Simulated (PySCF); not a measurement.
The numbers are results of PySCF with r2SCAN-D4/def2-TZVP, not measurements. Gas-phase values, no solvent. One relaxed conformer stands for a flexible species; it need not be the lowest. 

Reference species (SMILES): `[H]/N=C(\N)OC` (neutral, multiplicity 1).

The HOMO–LUMO gap is 6.68 eV. The S1 oscillator strength comes out as 0.004.

Changed species: `NC/N=C\O`.

**Question.** What does the change do to the HOMO–LUMO gap and S1 oscillator strength?

**Answer.** the HOMO–LUMO gap drops by 0.79 eV, to 5.89 eV; the S1 oscillator strength is nearly the same.
